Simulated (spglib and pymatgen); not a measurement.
```cif
data_C4Na8O12
_chemical_formula_sum 'Na8 C4 O12'
_space_group_name_H-M_alt 'C2/m'
_space_group_IT_number 12
_space_group_name_Hall '-C 2y'
_cell_length_a 8.78477
_cell_length_b 5.26440
_cell_length_c 5.92174
_cell_angle_alpha 90.000
_cell_angle_beta 103.199
_cell_angle_gamma 90.000
loop_
_atom_site_label
_atom_site_type_symbol
_atom_site_symmetry_multiplicity
_atom_site_Wyckoff_symbol
_atom_site_fract_x
_atom_site_fract_y
_atom_site_fract_z
_atom_site_occupancy
Na1 Na 4 i 0.33093 0.00000 0.25921 1
Na2 Na 2 a 0.00000 0.00000 0.00000 1
Na3 Na 2 c 0.50000 0.50000 0.50000 1
C1 C 4 i 0.16403 0.50000 0.24928 1
O1 O 4 i 0.28819 0.50000 0.16737 1
O2 O 8 j 0.10154 0.28815 0.29179 1
```

List the strongest reflections for Cu Kα radiation (λ = 1.54184 Å).

Simulated powder pattern, Cu Kα, λ = 1.54184 Å (kinematic, ideal powder, no thermal factors, no anomalous dispersion; the 30 strongest lines at most, above 1 %, up to 2θ = 90°):

| 2θ (°) | I/Imax (%) | hkl |
|---|---|---|
| 26.61 | 14 | (111) |
| 28.69 | 20 | (201) |
| 31.02 | 67 | (002) |
| 33.28 | 10 | (-2 0 2) |
| 34.06 | 47 | (020) |
| 34.93 | 39 | (-1 1 2) |
| 35.82 | 98 | (310) |
| 37.56 | 6.6 | (021) |
| 39.12 | 100 | (112) |
| 41.44 | 58 | (-2 2 1) |
| 41.56 | 35 | (-4 0 1) |
| 41.59 | 44 | (202) |
| 45.12 | 30 | (221) |
| 46.76 | 28 | (-4 0 2) |
| 48.36 | 63 | (-2 2 2) |
| 53.29 | 7.9 | (130) |
| 54.80 | 20 | (222) |
| 55.36 | 14 | (420) |
| 56.62 | 12 | (-4 0 3) |
| 59.10 | 8.0 | (-4 2 2) |
| 59.41 | 12 | (402) |
| 59.49 | 9.2 | (-2 2 3) |
| 62.11 | 11 | (330) |
| 64.36 | 12 | (132) |
| 64.67 | 11 | (004) |
| 68.24 | 10 | (-3 1 4) |
| 71.71 | 14 | (040) |
| 75.91 | 17 | (620) |
| 83.88 | 13 | (314) |
| 88.41 | 8.0 | (-3 3 4) |

Coordinates from mp-3070 of the Materials Project (computed, not measured). By spglib and pymatgen, symprec 0.01 Å.
